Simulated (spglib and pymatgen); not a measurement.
Space group Amm2 (No. 38); a = 3.6744 Å, b = 3.6740 Å, c = 14.0585 Å, α = 90.00°, β = 90.00°, γ = 90.00°

```tsv
atom	site	symmetry	x	y	z
Ti	2a	mm2	0.0000	0.0000	0.0986
Ti	2b	mm2	0.5000	0.5000	0.4010
Al	2b	mm2	0.5000	0.5000	0.7487
Ge	2a	mm2	0.0000	0.0000	0.7514
Ge	2a	mm2	0.0000	0.0000	0.4336
Ge	2b	mm2	0.5000	0.5000	0.0667
```

**Question.** Compute the powder pattern for Fe Kα radiation (λ = 1.93735 Å).

**Answer.** Simulated powder pattern, Fe Kα, λ = 1.93735 Å (kinematic, ideal powder, no thermal factors, no anomalous dispersion; the 30 strongest lines at most, above 1 %, up to 2θ = 90°):

| 2θ (°) | d (Å) | I/Imax (%) | hkl |
|---|---|---|---|
| 15.84 | 7.029 | 3.4 | (002) |
| 30.57 | 3.674 | 2.0 | (100) |
| 31.63 | 3.555 | 8.9 | (011) |
| 34.61 | 3.256 | 3.4 | (102) |
| 39.15 | 2.891 | 7.5 | (013) |
| 44.84 | 2.540 | 6.3 | (104) |
| 48.84 | 2.343 | 22 | (006) |
| 50.47 | 2.272 | 100 | (113) |
| 51.42 | 2.233 | 1.0 | (015) |
| 58.72 | 1.976 | 6.7 | (106) |
| 63.64 | 1.837 | 13 | (200) |
| 63.65 | 1.837 | 13 | (020) |
| 66.69 | 1.762 | 2.8 | (017) |
| 72.81 | 1.632 | 2.0 | (211) |
| 77.32 | 1.551 | 2.1 | (213) |
| 81.20 | 1.488 | 2.6 | (124) |
| 84.14 | 1.446 | 9.7 | (206) |
| 84.14 | 1.446 | 9.7 | (026) |
| 84.73 | 1.438 | 4.5 | (019) |

Coordinates from mp-1217076 of the Materials Project (computed, not measured). (spglib and pymatgen; tolerance 0.01 Å.)
